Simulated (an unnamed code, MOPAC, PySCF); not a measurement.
Isomers of C2H2Cl2: 1 is Cl/C=C\Cl, 2 is Cl/C=C/Cl; one conformer of each (the lowest of an xTB search), B3LYP-D3(BJ)/def2-TZVP minima.
Isomer 1 (charge 0, multiplicity 1):
```xyz
6

Cl     1.72492     1.14267     0.05111
C      0.65085    -0.20103     0.01349
C     -0.67089    -0.11760    -0.01688
Cl    -1.56815     1.35055    -0.02454
H      1.14072    -1.16362     0.01619
H     -1.27745    -1.01097    -0.03936
```
Isomer 2 (charge 0, multiplicity 1):
```xyz
6

Cl     2.115     0.400     0.000
C      0.558    -0.355     0.001
C     -0.558     0.355    -0.001
Cl    -2.115    -0.400     0.001
H      0.582    -1.434     0.004
H     -0.582     1.434    -0.004
```

No zero-point or thermal terms.

Correlated levels freeze the cores. CBS: X⁻³ extrapolation of the correlation energy, Hartree–Fock from the larger set. The state that PM6 reach isn't checked.

The values were computed with the unnamed code (Gaussian orbitals); MOPAC for PM6 (differences of heats of formation); PySCF for the dispersion terms. Values without a source in brackets are computed.

```csv
level,electronic energy of isomer 2 less that of isomer 1 (kcal/mol)
PM6,-2.39
revPBE/def2-TZVPP,0.26
revPBE-D3(BJ)/def2-TZVPP,0.58
PBE0/def2-TZVPP,0.52
wB97X-V/def2-TZVPP,0.55
MP2/cc-pV(D+d)Z,0.42
SCS-MP2/cc-pV(D+d)Z,___
CCSD/cc-pV(T+d)Z,0.26
"CCSD(T)/CBS(cc-pV(T+d)Z, cc-pV(Q+d)Z)",0.59
```

Q: Complete the blanks.

A: 
- SCS-MP2/cc-pV(D+d)Z, electronic energy of isomer 2 less that of isomer 1 (kcal/mol): 0.19

The unnamed code is an electronic-structure program.
